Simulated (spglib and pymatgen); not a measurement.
**Ta₃B₂Ru₅: one structure**

```
CELL_PARAMETERS angstrom
      9.40653     0.00000     0.00000
      0.00000     9.40653     0.00000
      0.00000     0.00000     2.99713
ATOMIC_POSITIONS crystal
  Ta 0.82379 0.67621 0.00000
  Ta 0.17621 0.32379 0.00000
  Ta 0.32379 0.82379 0.00000
  Ta 0.67621 0.17621 0.00000
  Ta 0.50000 0.50000 0.00000
  Ta 0.00000 0.00000 0.00000
  B  0.62135 0.87865 0.00000
  B  0.37865 0.12135 0.00000
  B  0.12135 0.62135 0.00000
  B  0.87865 0.37865 0.00000
  Ru 0.57127 0.71827 0.50000
  Ru 0.42873 0.28173 0.50000
  Ru 0.28173 0.57127 0.50000
  Ru 0.71827 0.42873 0.50000
  Ru 0.07127 0.78173 0.50000
  Ru 0.92873 0.21827 0.50000
  Ru 0.78173 0.92873 0.50000
  Ru 0.21827 0.07127 0.50000
  Ru 0.50000 0.00000 0.50000
  Ru 0.00000 0.50000 0.50000
```

**Question.** Give it as an XYZ file.

**Answer.** 
```xyz
20
Lattice="9.4065 0.0000 0.0000 0.0000 9.4065 0.0000 0.0000 0.0000 2.9971" Properties=species:S:1:pos:R:3 pbc="T T T"
Ta     7.7490     6.3608     0.0000
Ta     1.6575     3.0457     0.0000
Ta     3.0457     7.7490     0.0000
Ta     6.3608     1.6575     0.0000
Ta     4.7033     4.7033     0.0000
Ta     0.0000     0.0000     0.0000
B      5.8447     8.2650     0.0000
B      3.5618     1.1415     0.0000
B      1.1415     5.8447     0.0000
B      8.2650     3.5618     0.0000
Ru     5.3737     6.7564     1.4986
Ru     4.0329     2.6501     1.4986
Ru     2.6501     5.3737     1.4986
Ru     6.7564     4.0329     1.4986
Ru     0.6704     7.3534     1.4986
Ru     8.7361     2.0532     1.4986
Ru     7.3534     8.7361     1.4986
Ru     2.0532     0.6704     1.4986
Ru     4.7033     0.0000     1.4986
Ru     0.0000     4.7033     1.4986
```

Coordinates from mp-1188194 of the Materials Project (computed, not measured). Analysis: spglib and pymatgen, 0.01 Å.
